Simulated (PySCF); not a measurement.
Level of theory: M06-2X/def2-TZVP // B3LYP-D3(BJ)/def2-TZVP (PySCF 2.14.0).

```python
import json, numpy as np
from pyscf import gto, dft
from fastk import lowrank_exchange
atoms = """
N      2.251092    -0.447478     1.024734
C      1.347099    -0.029558     0.450934
C      0.171391     0.455562    -0.255494
C     -1.046985    -0.449544    -0.057243
O     -1.882758    -0.590515    -0.901962
H      0.368595     0.560502    -1.322958
H     -0.093090     1.446121     0.132351
H     -1.115344    -0.945092     0.929637
"""
def scf(charge, spin, dm0=None):
    mol = gto.M(atom=atoms, basis='def2-tzvp', ecp={}, charge=charge, spin=spin, verbose=4, max_memory=5040)
    mf = dft.KS(mol, xc='m062x').density_fit(auxbasis="def2-universal-jkfit")
    mf.grids.level = 4
    mf.conv_tol = 1e-8
    mf.max_cycle = 60
    mf.kernel(dm0)
    if not mf.converged:
        mf = mf.newton().run(mf.mo_coeff, mf.mo_occ).undo_soscf()
    return mf
mf = scf(0, 0)
lowrank_exchange(mf)  # same exchange matrices as the stock routine, built faster for response steps
e, occ = np.ravel(mf.mo_energy), np.ravel(mf.mo_occ)
ev = 27.211386245988
occupied, empty = np.sort(e[occ > 0]) * ev, np.sort(e[occ == 0]) * ev
print("highest occupied levels (eV):", np.round(occupied[-6:], 3))
print("lowest empty levels (eV):", np.round(empty[:6], 3))
res = dict(converged=bool(mf.converged), energy=mf.e_tot, dispersion=float(mf.get_dispersion()) if mf.do_disp() else 0.0, nlc=bool(mf.do_nlc()), nao=mf.mol.nao, cycles=mf.cycles,
           occupied=occupied[-8:].tolist(), empty=empty[:8].tolist(), dipole=mf.dip_moment().tolist(), s2=float(mf.spin_square()[0]),
           mulliken=mf.mulliken_pop(verbose=3)[1].tolist(), meta_lowdin=mf.mulliken_meta(verbose=3)[1].tolist())
mf.grids = dft.gen_grid.Grids(mf.mol).set(level=2).build()  # coarser grid for the response steps
for singlet, n in ((True, 6), (False, 3)):
    td = mf.TDA(); td.singlet = singlet; td.nstates = n; td.conv_tol = 1e-4; td.kernel(); td.analyze(verbose=3)
    res["singlets" if singlet else "triplets"] = dict(e=(td.e * ev).tolist(), converged=np.ravel(td.converged).tolist(), f=td.oscillator_strength().tolist() if singlet else None)
dm = mf.make_rdm1()
res["vertical"] = []
for charge, spin in [(1, 1)]:
    ion = scf(charge, spin, np.array([dm / 2, dm / 2]) if dm.ndim == 2 else dm.sum(0))
    res["vertical"].append(dict(charge=charge, spin=spin, energy=ion.e_tot, converged=bool(ion.converged), s2=float(ion.spin_square()[0]), homo=float(np.ravel(ion.mo_energy)[np.ravel(ion.mo_occ) > 0].max() * ev)))
json.dump(res, open("result.json", "w"))
```

Output (fastk is a local helper that only speeds up exchange builds; the second block of atomic charges is the meta-Löwdin one):

```
nuclear repulsion = 139.564958652744
number of shells = 67
number of NR pGTOs = 254
number of NR cGTOs = 173
basis = def2-tzvp
ecp = {}

******** <class 'pyscf.df.df_jk.DFRKS'> ********
method = DFRKS
initial guess = minao
damping factor = 0
level_shift factor = 0
DIIS = <class 'pyscf.scf.diis.CDIIS'>
diis_start_cycle = 1
diis_space = 8
diis_damp = 0
SCF conv_tol = 1e-08
SCF conv_tol_grad = None
SCF max_cycles = 60
direct_scf = False
XC library pyscf.dft.libxc version 7.1.2
    S. Lehtola, C. Steigemann, M. J. T. Oliveira, and M. A. L. Marques,  SoftwareX 7, 1–5 (2018)
XC functionals = m062x
    Y. Zhao and D. G. Truhlar,  Theor. Chem. Acc. 120, 215 (2008)
    Y. Zhao and D. G. Truhlar,  Theor. Chem. Acc. 120, 215 (2008)
radial grids:
    Treutler-Ahlrichs [JCP 102, 346 (1995); DOI:10.1063/1.469408] (M4) radial grids

becke partition: Becke, JCP 88, 2547 (1988); DOI:10.1063/1.454033
grids dens level: 4
symmetrized grids: False
small_rho_cutoff = 0
Initial guess from minao.
tot grids = 189088
******** <class 'pyscf.df.df.DF'> ********
auxbasis = def2-universal-jkfit
init E= -246.776074017121
  HOMO = -0.323684379676735  LUMO = -0.0776968477558668  gap/eV = 6.69366
cycle= 1 E= -245.89361692369  delta_E= 0.882  |g|= 0.859  |ddm|= 2.32
  HOMO = -0.268188359085684  LUMO = -0.0341203646752248  gap/eV = 6.36931
cycle= 2 E= -245.551165616694  delta_E= 0.342  |g|= 1.63  |ddm|= 1.94
  HOMO = -0.361282983825099  LUMO = -0.0318175006670742  gap/eV = 8.96521
cycle= 3 E= -246.060244695497  delta_E= -0.509  |g|= 0.0625  |ddm|= 1.38
  HOMO = -0.367174369873567  LUMO = -0.0229799738502408  gap/eV = 9.36601
cycle= 4 E= -246.060595188487  delta_E= -0.00035  |g|= 0.056  |ddm|= 0.0834
  HOMO = -0.364841159917429  LUMO = -0.0204189076217318  gap/eV = 9.37221
cycle= 5 E= -246.061193019934  delta_E= -0.000598  |g|= 0.0218  |ddm|= 0.0429
  HOMO = -0.366355123247924  LUMO = -0.0207268437406469  gap/eV = 9.40502
cycle= 6 E= -246.061285256038  delta_E= -9.22e-05  |g|= 0.00547  |ddm|= 0.0241
  HOMO = -0.366556702580922  LUMO = -0.0204209775001054  gap/eV = 9.41883
cycle= 7 E= -246.061292554667  delta_E= -7.3e-06  |g|= 0.00141  |ddm|= 0.00889
  HOMO = -0.366722040050156  LUMO = -0.0205340983138029  gap/eV = 9.42025
cycle= 8 E= -246.061293109523  delta_E= -5.55e-07  |g|= 0.000374  |ddm|= 0.00346
  HOMO = -0.36671616288168  LUMO = -0.0204907719192136  gap/eV = 9.42127
cycle= 9 E= -246.061293145689  delta_E= -3.62e-08  |g|= 9.09e-05  |ddm|= 0.00068
  HOMO = -0.366724606521078  LUMO = -0.0204897124816519  gap/eV = 9.42153
cycle= 10 E= -246.061293147874  delta_E= -2.19e-09  |g|= 2.41e-05  |ddm|= 0.000167
  HOMO = -0.366729779492861  LUMO = -0.0204931311943639  gap/eV = 9.42158
Extra cycle  E= -246.061293147925  delta_E= -5.08e-11  |g|= 2.75e-05  |ddm|= 7.31e-05
converged SCF energy = -246.061293147925
highest occupied levels (eV): [-14.814 -13.279 -12.525 -11.726 -11.347  -9.979]
lowest empty levels (eV): [-0.558  1.242  1.39   1.798  2.528  3.21 ]
Dipole moment(X, Y, Z, Debye): -1.20709,  1.80409, -0.22651
 ** Mulliken atomic charges  **
charge of    0N =      0.03469
charge of    1C =     -0.20892
charge of    2C =     -0.20787
charge of    3C =      0.11561
charge of    4O =     -0.23891
charge of    5H =      0.18789
charge of    6H =      0.19199
charge of    7H =      0.12552
 ** Mulliken atomic charges  **
charge of    0N =     -0.20369
charge of    1C =      0.09607
charge of    2C =     -0.27459
charge of    3C =      0.30610
charge of    4O =     -0.36181
charge of    5H =      0.17056
charge of    6H =      0.17293
charge of    7H =      0.09444
tot grids = 71944

******** <class 'pyscf.tdscf.rks.TDA'> for <class 'pyscf.df.df_jk.DFRKS'> ********
nstates = 6 singlet
deg_eia_thresh = 1.000e-03
wfnsym = None
conv_tol = 0.0001
eigh lindep = 1e-12
eigh level_shift = 0
eigh max_cycle = 100

Excitation energies (eV)
[4.14521912 7.17261165 8.03853933 8.05082373 8.40759524 8.48088502]

** Singlet excitation energies and oscillator strengths **
Excited State   1:      4.14522 eV    299.10 nm  f=0.0001
Excited State   2:      7.17261 eV    172.86 nm  f=0.0002
Excited State   3:      8.03854 eV    154.24 nm  f=0.0272
Excited State   4:      8.05082 eV    154.00 nm  f=0.0072
Excited State   5:      8.40760 eV    147.47 nm  f=0.0059
Excited State   6:      8.48089 eV    146.19 nm  f=0.0018

******** <class 'pyscf.tdscf.rks.TDA'> for <class 'pyscf.df.df_jk.DFRKS'> ********
nstates = 3 triplet
deg_eia_thresh = 1.000e-03
wfnsym = None
conv_tol = 0.0001
eigh lindep = 1e-12
eigh level_shift = 0
eigh max_cycle = 100

Excitation energies (eV)
[3.64265454 6.22323129 6.60074494]

** Triplet excitation energies and oscillator strengths **
Excited State   1:      3.64265 eV    340.37 nm  f=0.0000
Excited State   2:      6.22323 eV    199.23 nm  f=0.0000
Excited State   3:      6.60074 eV    187.83 nm  f=0.0000

nuclear repulsion = 139.564958652744
number of shells = 67
number of NR pGTOs = 254
number of NR cGTOs = 173
basis = def2-tzvp
ecp = {}

******** <class 'pyscf.df.df_jk.DFUKS'> ********
method = DFUKS
initial guess = minao
damping factor = 0
level_shift factor = 0
DIIS = <class 'pyscf.scf.diis.CDIIS'>
diis_start_cycle = 1
diis_space = 8
diis_damp = 0
SCF conv_tol = 1e-08
SCF conv_tol_grad = None
SCF max_cycles = 60
direct_scf = False
number electrons alpha = 18  beta = 17
XC library pyscf.dft.libxc version 7.1.2
    S. Lehtola, C. Steigemann, M. J. T. Oliveira, and M. A. L. Marques,  SoftwareX 7, 1–5 (2018)
XC functionals = m062x
    Y. Zhao and D. G. Truhlar,  Theor. Chem. Acc. 120, 215 (2008)
    Y. Zhao and D. G. Truhlar,  Theor. Chem. Acc. 120, 215 (2008)
radial grids:
    Treutler-Ahlrichs [JCP 102, 346 (1995); DOI:10.1063/1.469408] (M4) radial grids

becke partition: Becke, JCP 88, 2547 (1988); DOI:10.1063/1.454033
grids dens level: 4
symmetrized grids: False
small_rho_cutoff = 0
tot grids = 189088
******** <class 'pyscf.df.df.DF'> ********
auxbasis = def2-universal-jkfit
init E= -246.061293147925
  alpha nocc = 18  HOMO = -0.366724687064096  LUMO = -0.0204896733423077
  beta  nocc = 17  HOMO = -0.417001773295643  LUMO = -0.366724687064096

WARN: HOMO -0.366724687064096 >= LUMO -0.366724687064096

cycle= 1 E= -245.591716742472  delta_E= 0.47  |g|= 0.34  |ddm|= 0.653
  alpha nocc = 18  HOMO = -0.612571395382506  LUMO = -0.391127133240577
  beta  nocc = 17  HOMO = -0.610838395612903  LUMO = -0.556715496104321
  HOMO = -0.610838395613  LUMO = -0.556715496104  gap/eV = 1.47276
cycle= 2 E= -245.50436208548  delta_E= 0.0874  |g|= 0.595  |ddm|= 0.66
  alpha nocc = 18  HOMO = -0.661424158837005  LUMO = -0.311619984086864
  beta  nocc = 17  HOMO = -0.638783508969846  LUMO = -0.491137281375941
  HOMO = -0.63878350897  LUMO = -0.491137281376  gap/eV = 4.01766
cycle= 3 E= -245.647069216362  delta_E= -0.143  |g|= 0.111  |ddm|= 0.373
  alpha nocc = 18  HOMO = -0.628130993655708  LUMO = -0.294179181845774
  beta  nocc = 17  HOMO = -0.613208838792063  LUMO = -0.466872582229676
  HOMO = -0.613208838792  LUMO = -0.46687258223  gap/eV = 3.98201
cycle= 4 E= -245.652484154069  delta_E= -0.00541  |g|= 0.0286  |ddm|= 0.0796
  alpha nocc = 18  HOMO = -0.620816084999103  LUMO = -0.296572606776071
  beta  nocc = 17  HOMO = -0.611683782685636  LUMO = -0.457235457459856
  HOMO = -0.611683782686  LUMO = -0.45723545746  gap/eV = 4.20275
cycle= 5 E= -245.65334880794  delta_E= -0.000865  |g|= 0.0266  |ddm|= 0.0469
  alpha nocc = 18  HOMO = -0.620385012396479  LUMO = -0.298261584427792
  beta  nocc = 17  HOMO = -0.613345050982142  LUMO = -0.455060219564334
  HOMO = -0.613345050982  LUMO = -0.455060219564  gap/eV = 4.30715
cycle= 6 E= -245.653865471147  delta_E= -0.000517  |g|= 0.0164  |ddm|= 0.0244
  alpha nocc = 18  HOMO = -0.61919333527349  LUMO = -0.299150644363394
  beta  nocc = 17  HOMO = -0.613468472441721  LUMO = -0.453720758314343
  HOMO = -0.613468472442  LUMO = -0.453720758314  gap/eV = 4.34696
cycle= 7 E= -245.654164305269  delta_E= -0.000299  |g|= 0.01  |ddm|= 0.022
  alpha nocc = 18  HOMO = -0.614876374220137  LUMO = -0.302840592463816
  beta  nocc = 17  HOMO = -0.610891616515176  LUMO = -0.452702295683661
  HOMO = -0.610891616515  LUMO = -0.452702295684  gap/eV = 4.30455
cycle= 8 E= -245.654373614849  delta_E= -0.000209  |g|= 0.0035  |ddm|= 0.0281
  alpha nocc = 18  HOMO = -0.613244176924886  LUMO = -0.304103386236324
  beta  nocc = 17  HOMO = -0.609908002758902  LUMO = -0.452140651528545
  HOMO = -0.609908002759  LUMO = -0.452140651529  gap/eV = 4.29307
cycle= 9 E= -245.654417167489  delta_E= -4.36e-05  |g|= 0.00112  |ddm|= 0.0155
  alpha nocc = 18  HOMO = -0.612798812403473  LUMO = -0.304394051124071
  beta  nocc = 17  HOMO = -0.609636169291558  LUMO = -0.452015372050909
  HOMO = -0.609636169292  LUMO = -0.452015372051  gap/eV = 4.28908
cycle= 10 E= -245.65442199639  delta_E= -4.83e-06  |g|= 0.000548  |ddm|= 0.00434
  alpha nocc = 18  HOMO = -0.612566629293601  LUMO = -0.304543259804976
  beta  nocc = 17  HOMO = -0.609513131069544  LUMO = -0.451969286465527
  HOMO = -0.60951313107  LUMO = -0.451969286466  gap/eV = 4.28699
cycle= 11 E= -245.654423013717  delta_E= -1.02e-06  |g|= 0.000308  |ddm|= 0.00207
  alpha nocc = 18  HOMO = -0.612590556050318  LUMO = -0.304440804609442
  beta  nocc = 17  HOMO = -0.609568677308163  LUMO = -0.451971005896031
  HOMO = -0.609568677308  LUMO = -0.451971005896  gap/eV = 4.28845
cycle= 12 E= -245.654423272388  delta_E= -2.59e-07  |g|= 0.000138  |ddm|= 0.00105
  alpha nocc = 18  HOMO = -0.612540280653081  LUMO = -0.30450066275079
  beta  nocc = 17  HOMO = -0.609555323483495  LUMO = -0.451965727927771
  HOMO = -0.609555323483  LUMO = -0.451965727928  gap/eV = 4.28823
cycle= 13 E= -245.654423310131  delta_E= -3.77e-08  |g|= 3.99e-05  |ddm|= 0.000432
  alpha nocc = 18  HOMO = -0.612532667035766  LUMO = -0.304498232651671
  beta  nocc = 17  HOMO = -0.609559575661502  LUMO = -0.451965691459886
  HOMO = -0.609559575662  LUMO = -0.45196569146  gap/eV = 4.28835
cycle= 14 E= -245.654423314323  delta_E= -4.19e-09  |g|= 2.09e-05  |ddm|= 0.000112
  alpha nocc = 18  HOMO = -0.612530629701046  LUMO = -0.304500066740893
  beta  nocc = 17  HOMO = -0.609559694083769  LUMO = -0.451964248797275
  HOMO = -0.609559694084  LUMO = -0.451964248797  gap/eV = 4.28839
Extra cycle  E= -245.654423314753  delta_E= -4.29e-10  |g|= 2.07e-05  |ddm|= 2.75e-05
converged SCF energy = -245.654423314753  <S^2> = 0.76233567  2S+1 = 2.0122979
```

Cost: very roughly 16 core-minutes.
